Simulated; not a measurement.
**A self-consistent single point of Ba2NiMoO6 (Fm-3m, 20 atoms in the cell) with the unnamed code**

Method: LDA (PW92), default PAW files made with PBE (plane waves; the unnamed code).

The input file:

Input for the unnamed code:
```yaml
crystal:
  lattice:
    - [2.893640, 1.670644, 9.450580]
    - [-2.893640, 1.670644, 9.450580]
    - [0.000000, -3.341288, 9.450580]
  atoms:
    - { symbol: Ba, position: [0.124990, 0.124990, 0.124990] }
    - { symbol: Ba, position: [0.875010, 0.875010, 0.875010] }
    - { symbol: Ba, position: [0.624993, 0.624993, 0.624993] }
    - { symbol: Ba, position: [0.375007, 0.375007, 0.375007] }
    - { symbol: Ni, position: [0.000000, 0.000000, 0.000000], spin: 2.0 }
    - { symbol: Ni, position: [0.500000, 0.500000, 0.500000], spin: 2.0 }
    - { symbol: Mo, position: [0.749997, 0.749997, 0.749997] }
    - { symbol: Mo, position: [0.250003, 0.250003, 0.250003] }
    - { symbol: O, position: [0.630240, 0.630240, 0.109240] }
    - { symbol: O, position: [0.369760, 0.369760, 0.890760] }
    - { symbol: O, position: [0.109240, 0.630240, 0.630240] }
    - { symbol: O, position: [0.890760, 0.369760, 0.369760] }
    - { symbol: O, position: [0.630240, 0.109240, 0.630240] }
    - { symbol: O, position: [0.369760, 0.890760, 0.369760] }
    - { symbol: O, position: [0.130245, 0.130245, 0.609240] }
    - { symbol: O, position: [0.869755, 0.869755, 0.390760] }
    - { symbol: O, position: [0.609240, 0.130245, 0.130245] }
    - { symbol: O, position: [0.390760, 0.869755, 0.869755] }
    - { symbol: O, position: [0.130245, 0.609240, 0.130245] }
    - { symbol: O, position: [0.869755, 0.390760, 0.869755] }
kpoints:
  mp_grid: { grid: [3, 3, 3] }
hamiltonian:
  xc: lda
  pseudopotentials: { kind: paw }
magnetization:
  spin_polarized: true
scf:
  occupations: { method: gaussian, width: 0.05 }
output:
  forces: true
  eigenvalues: true
  stress: true
```

Log, with long lists cut:

```
WARN the atoms were moved onto the symmetric positions of the space group found under crystal.symmetry.tolerance 1.0e-5 (fractional …
WARN basis.ecutwfc = 420 eV, the default
WARN dft: RAYON_NUM_THREADS=1 ignored (pool sized by the plan → 1); use --threads N
basis.fft_grid_basis auto: the FFT boxes are laid along the combinations [[1, 0, -1], [0, 1, -1], [0, 0, 1]] of the cell's own vectors, 5.787, 5.787 and 10.024 …
Pseudopotentials: kind: paw
Pseudopotential: Ba, paw, valence charge 10
Pseudopotential: Ni, paw, valence charge 18
Pseudopotential: Mo, paw, valence charge 14
Pseudopotential: O, paw, valence charge 6
Crystal: 20 atoms, lattice volume = 274.118 Å³
Basis set: ecut = 420 eV, 5425 PW (Γ), FFT grids on a1−a3, a2−a3, a3
Bands: 110, of which v1, the nominal top of the filled ones, is band 88 counted from 1 (87 counted from 0)
Symmetry: 24 space group operations
Space group: R-3m (ITA 166), of the structure as read, at distance tolerance 6.5e-5 Å
Magnetic group: BNS 166.97 (UNI 1327), of the structure as read, at distance tolerance 6.5e-5 Å
k-points: 6 of 27
PAW frozen core: Ba, regenerated for the run's functional, and the local potential with it
PAW frozen core: Ni, regenerated for the run's functional, and the local potential with it
PAW frozen core: Mo, regenerated for the run's functional, and the local potential with it
PAW frozen core: O, regenerated for the run's functional, and the local potential with it
Initial density: superposition of atomic densities (chi_scale 0.1, normalization cell, long waves kept (reshape's long-wave potential 0.00 eV rms))
Starting moments: Σ|m| = 4 μB on 2 of 20 sites
Initial wavefunctions: pseudopotential atomic-orbital guess
Eigensolver: davidson
Functional: x = slater, c = lda
SCF iter   1: F=—  HF=-51043.485944 eV  |F-HF|=—  |Δ(HF+E_count)|=         —  Δρ=8.72e-2 (↑5.18e-2 ↓8.72e-2)  dr2=8.34e1  dr2_m=1.84e0  M=3.660 μB ∫|m|=3.680 μB  β_m=0.30  ethr=3.10e-3  ⟨swp⟩=9.0  Hψ=6238  notcnv=0  defer=15
Mixer restart at iter 1: flushing history
all-band conjugate gradients solve this SCF's bands
preconditioner: auto → Kerker (q_TF=auto, 2.534 Å⁻¹)
spin=Collinear: Kerker preconditioning applied to the charge; magnetization (m = ρ↑ − ρ↓) channel mixes plain (no charge-response kernel on spin).
SCF iter   2: F=—  HF=-51035.885954 eV  |F-HF|=—  |Δ(HF+E_count)|=    7.60e0  Δρ=4.32e-2 (↑3.32e-2 ↓4.32e-2)  dr2=3.30e1  dr2_m=4.43e-1  M=4.000 μB ∫|m|=4.077 μB  β_m=0.45  ethr=3.10e-3  ⟨swp⟩=3.8  Hψ=2767  notcnv=0  defer=184
   [... lines left out ...]
SCF iter  10: F=—  HF=-51028.493244 eV  |F-HF|=—  |Δ(HF+E_count)|=   8.37e-5  Δρ=8.74e-5 (↑2.17e-5 ↓8.74e-5)  dr2=1.87e-5  dr2_m=4.81e-6  M=4.000 μB ∫|m|=4.215 μB  β_m=0.98  ethr=2.13e-7  ⟨swp⟩=2.0  Hψ=2375  notcnv=0  defer=192
SCF iter  11: F=—  HF=-51028.493243 eV  |F-HF|=—  |Δ(HF+E_count)|=   8.85e-7  Δρ=1.48e-5 (↑4.00e-6 ↓1.48e-5)  dr2=6.57e-7  dr2_m=8.05e-8  M=4.000 μB ∫|m|=4.215 μB  β_m=0.99  ethr=1.06e-8  ⟨swp⟩=2.0  Hψ=2324  notcnv=0  defer=192
SCF iter  12: F=—  HF=-51028.493243 eV  |F-HF|=—  |Δ(HF+E_count)|=   1.35e-9  Δρ=8.82e-7 (↑8.82e-7 ↓4.74e-7)  dr2=5.07e-9  dr2_m=1.64e-10  M=4.000 μB ∫|m|=4.215 μB  β_m=0.99  ethr=3.73e-10  ⟨swp⟩=2.1  Hψ=2332  notcnv=0  defer=192
SCF iter  13: F=-51028.493243 eV  HF=-51028.493243 eV  |F-HF|=1.67e-9  |Δ(HF+E_count)|=  7.20e-10  Δρ=6.01e-7 (↑3.22e-7 ↓6.01e-7)  dr2=1.52e-9  dr2_m=5.72e-11  M=4.000 μB ∫|m|=4.215 μB  ethr=2.88e-12  ⟨swp⟩=16.5  Hψ=8026  notcnv=0
SCF 1 converged in 13 iterations: F = -51028.493243 eV  dr2 = 1.52e-9
WARN: an SCF from antiferromagnetic starting moments (0.00, 0.00, 0.00, 0.00, -2.00, 2.00, 0.00, 0.00, 0.00, 0.00, 0.00, 0.00, 0.00, 0.00, 0.00, 0.00, 0.00, …
SCF converged after 13 iterations
Magnetization: 4.0000 μB (90.0000 up, 86.0000 down)
Absolute magnetization: 4.2175 μB (∫|ρ↑−ρ↓|, with the PAW one-centre terms)
Spin contamination: 0.0262 ħ² per cell (⟨S²⟩ above its minimum at these occupations)
Per-site moments (μB) at R_I (Å): [(-0.0027337834074076524, 1.193996877415092), (-0.002733783407407683, 1.193996877415093), (-0.00273378340740769, 1.193996877415092), (-0.0027337834074079317, 1.193996877415093), (1.5427310986484768, [...]
Free energy (F): -51028.493243 eV
Harris-Foulkes:  -51028.493243 eV  (|F-HF|=1.67e-9)
Internal energy: -51028.493243 eV  (E = F + TS)
E sigma→0 (E₀):  -51028.493243 eV
Fermi energy:    10.408916 eV
--- Per-component energies (eV) ---
  E_band       = -1167.024366
  E_kinetic    = 4173.861523
  E_local      = -17242.370053  (includes V_loc(G=0)·N_el)
  E_nonlocal   = 2408.686036
  E_hartree    = 6877.156475
  E_xc         = -2064.607344
  E_vxc        = -2329.197735  (∫ρ·V_xc dr)
  E_paw        = -31293.932647  (= ΣΔE_a)
  E_vpaw       = -1932.344647  (= ΣTr[D̂ρ^β])
  E_aug_tail   = 0.029652  (compensation charges beyond the density's cutoff)
  E_ewald      = -13891.423878
  E_core_change = 4.106994  (= ΣΔE_core)
  E_smearing   = -0.000000  (= −TS)
  E_closure    = -0.000000  (closes the sum)
  Σ components = -51028.493243   (vs F -51028.493243, Δ=0.00e0)
   [... lines left out ...]
  max |Σ_I F_I| component: 8.33e-17 eV/Å
--- Stress (GPa, compression-positive) ---
      -14.862322       0.000000       0.000000
        0.000000     -14.862322       0.000000
        0.000000       0.000000     -14.886109
  P = ⅓ Tr σ = -14.8703 GPa (-148.703 kbar)
  The stress holds the Pulay correction. Without it, at fixed plane waves, as pw.x and ABINIT print it: P = -15.5770 GPa
--- Band table (eV; the first three rows and the last of 12) ---
  k-point 0 ↑: bands = ["-93.0818", "-93.0818", "-53.8677", "-53.8677", "-53.8665", "-53.8665", "-53.8665", "-53.8665", "-52.1320", "-52.1320", "-26.2691", "-26.2685", "-26.2683", "-26.2683", "-26.2683", "-26.2683", "-15.4133", "-15.3059", [...]
  k-point 1 ↑: bands = ["-93.0818", "-93.0818", "-53.8677", "-53.8677", "-53.8665", "-53.8665", "-53.8665", "-53.8665", "-52.1320", "-52.1320", "-26.2689", "-26.2686", "-26.2686", "-26.2686", "-26.2684", "-26.2684", "-15.3618", "-15.3009", [...]
  k-point 2 ↑: bands = ["-93.0818", "-93.0818", "-53.8677", "-53.8677", "-53.8665", "-53.8665", "-53.8665", "-53.8665", "-52.1320", "-52.1320", "-26.2689", "-26.2688", "-26.2686", "-26.2685", "-26.2684", "-26.2683", "-15.3549", "-15.3260", [...]
  k-point 5 ↓: bands = ["-91.1932", "-91.1932", "-52.1142", "-52.1142", "-52.0381", "-52.0381", "-52.0371", "-52.0371", "-52.0371", "-52.0371", "-26.2488", "-26.2488", "-26.2485", "-26.2484", "-26.2482", "-26.2482", "-15.3516", "-15.3331", [...]
```

The run converged in 13 iterations.

The starting cell comes from a database of computed structures (which also holds hypothetical and non-ambient phases and stackings), without a prior relaxation at this level. The magnetic order is the one reached from the typed start; others were not searched systematically. The program warned that, by what it read of turns of the moments, another magnetic order lies lower. With a pressure of about -15 GPa the cell is away from its equilibrium volume at this level. The unnamed code's pressure includes its estimate of the finite-basis (Pulay) stress. Without the estimate this run gives -15.58 GPa.
